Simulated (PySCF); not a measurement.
Gas-phase reaction: 4 SiH2F = 2 SiH2F2 + SiH4 + Si

Computed with PySCF (xtb for GFN2) and rigid-rotor harmonic-oscillator thermochemistry at 1 bar. † marks an energy on the PBE0/def2-TZVP geometry and frequencies; other levels use their own. MP2 freezes the core. Open shells (unrestricted): SiH2F (multiplicity 2), Si (multiplicity 3, electronic degeneracy 9); the rest are closed-shell singlets. GFN2 has no spin-polarisation term. Spin-orbit splitting is ignored; it lowers the true energy and changes the entropy of Si. SiH2F: computed as isolated molecules; such fragments, hydroxides, amides, oligomers or adducts are transient or little studied in the gas. MP2 isn't extrapolated to the basis-set limit; its ΔH°(298 K) is -344.3 kJ in def2-SVP and -337.0 kJ in def2-TZVPP. The harmonic model lacks anharmonicity and excited electronic states, which grow with temperature; levels with a mode under 35 cm⁻¹ are left out.

```tsv
level	ΔE electronic, kJ	ΔH°(298 K), kJ	ΔS°(298 K), J/K	ΔG°(1400 K), kJ
GFN2-xTB	-305	-293	-99	-157
HF/def2-TZVP†	-297	-280	-101	-141
M06-2X/def2-TZVP†	-321	-305	-101	-166
MP2/def2-SVP†	-360	-344	-101	-205
PBE/def2-SVP	-295	-279	-101	-141
PBE/def2-TZVP†	-287	-271	-101	-132
LDA/def2-TZVP†	-311	-295	-101	-155
ωB97M-V/def2-TZVP†	-360	-344	-101	-204
```
ΔH° is lowest at MP2/def2-SVP† and highest at PBE/def2-TZVP†. No reference value is set beside these.
